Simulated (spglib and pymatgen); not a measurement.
Hf₁₀CuSn₇: a form to analyse

Space group P-31m (No. 162); a = b = 8.6203 Å, c = 5.8340 Å, α = β = 90.00°, γ = 120.00°

| atom | site | symmetry | x | y | z |
|---|---|---|---|---|---|
| Hf | 2d | 3.2 | 0.3333 | 0.6667 | 0.5000 |
| Hf | 2c | 3.2 | 0.3333 | 0.6667 | 0.0000 |
| Hf | 6k | ..m | 0.2715 | 0.2715 | 0.2642 |
| Cu | 1b | -3.m | 0.0000 | 0.0000 | 0.5000 |
| Sn | 6k | ..m | 0.6127 | 0.6127 | 0.2448 |
| Sn | 1a | -3.m | 0.0000 | 0.0000 | 0.0000 |

Task: Compute the powder pattern for Cu Kα radiation (λ = 1.54184 Å).

Result: Simulated powder pattern, Cu Kα, λ = 1.54184 Å (kinematic, ideal powder, no thermal factors, no anomalous dispersion; the 30 strongest lines at most, above 1 %, up to 2θ = 90°):

| 2θ (°) | I/Imax (%) | hkl |
|---|---|---|
| 25.70 | 6.2 | (1 1 -2 1)+(2 -1 -1 1) |
| 30.65 | 7.4 | (0002) |
| 31.71 | 11 | (2 1 -3 0) |
| 32.97 | 4.5 | (1 0 -1 2) |
| 35.34 | 62 | (2 1 -3 1)+(3 -1 -2 1) |
| 36.09 | 80 | (3 0 -3 0) |
| 37.22 | 100 | (2 -1 -1 2)+(1 1 -2 2) |
| 46.54 | 13 | (4 -1 -3 1)+(3 1 -4 1) |
| 48.79 | 2.9 | (4 0 -4 0) |
| 52.82 | 27 | (2 2 -4 2)+(4 -2 -2 2) |
| 55.95 | 13 | (5 -2 -3 1)+(3 2 -5 1) |
| 56.49 | 6.2 | (4 1 -5 0) |
| 57.56 | 15 | (2 1 -3 3)+(3 -1 -2 3) |
| 58.73 | 8.5 | (4 0 -4 2) |
| 63.82 | 8.5 | (0004) |
| 64.90 | 4.2 | (3 3 -6 0) |
| 65.64 | 15 | (5 -1 -4 2)+(4 1 -5 2) |
| 65.89 | 4.9 | (3 1 -4 3)+(4 -1 -3 3) |
| 66.25 | 3.9 | (4 2 -6 0) |
| 68.41 | 9.0 | (4 2 -6 1)+(6 -2 -4 1) |
| 70.19 | 3.4 | (5 1 -6 0) |
| 70.91 | 3.1 | (5 0 -5 2) |
| 72.31 | 12 | (5 1 -6 1)+(6 -1 -5 1) |
| 73.71 | 5.6 | (5 -2 -3 3)+(3 2 -5 3) |
| 75.56 | 18 | (3 0 -3 4) |
| 84.69 | 3.6 | (6 0 -6 2) |
| 84.92 | 4.9 | (6 -2 -4 3)+(4 2 -6 3) |
| 85.92 | 4.1 | (4 3 -7 2)+(7 -3 -4 2) |
| 88.37 | 6.4 | (7 -2 -5 2)+(5 2 -7 2) |
| 88.59 | 6.7 | (5 1 -6 3)+(6 -1 -5 3) |

The structure is the DFT-relaxed one (GGA, GGA+U or r2SCAN) of Materials Project entry mp-1224607. Worked out with spglib and pymatgen to 0.01 Å.
